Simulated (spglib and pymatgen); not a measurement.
## KEr(CO₃)₂ in C2/c

Space group C2/c (No. 15); a = 8.5271 Å, b = 9.4979 Å, c = 6.9253 Å, α = γ = 90.00°, β = 110.89°

| atom | site | symmetry | x | y | z |
|---|---|---|---|---|---|
| K | 4e | 2 | 0.0000 | 0.3797 | 0.2500 |
| Er | 4e | 2 | 0.0000 | 0.0959 | 0.7500 |
| C | 8f | 1 | 0.2324 | 0.1224 | 0.2571 |
| O | 8f | 1 | 0.3313 | 0.2267 | 0.2794 |
| O | 8f | 1 | 0.2669 | 0.0165 | 0.3835 |
| O | 8f | 1 | 0.0842 | 0.1180 | 0.1066 |

Q: Describe the stacking of atomic layers parallel to (100) and the surface mesh of an ideal cut.

A: Surface mesh 6.925 Å × 9.498 Å, angle 90.0°, area 65.78 Å². The stacking repeats (up to a lateral shift) every 3.983 Å. Layers (atoms within 0.1 Å grouped), per mesh:

| layer | height (Å) | atoms | gap to next (Å) |
|---|---|---|---|
| 1 | 0.00 | O2 | 0.51 |
| 2 | 0.51 | C2 O2 | 0.28 |
| 3 | 0.79 | O2 C2 | 0.51 |
| 4 | 1.30 | O2 | 0.67 |
| 5 | 1.97 | O2 | 0.67 |
| 6 | 2.64 | Er2 K2 | 0.67 |
| 7 | 3.31 | O2 | 0.67 |

The structure is the DFT-relaxed one (GGA, GGA+U or r2SCAN) of Materials Project entry mp-1211628. (spglib and pymatgen; tolerance 0.01 Å.)
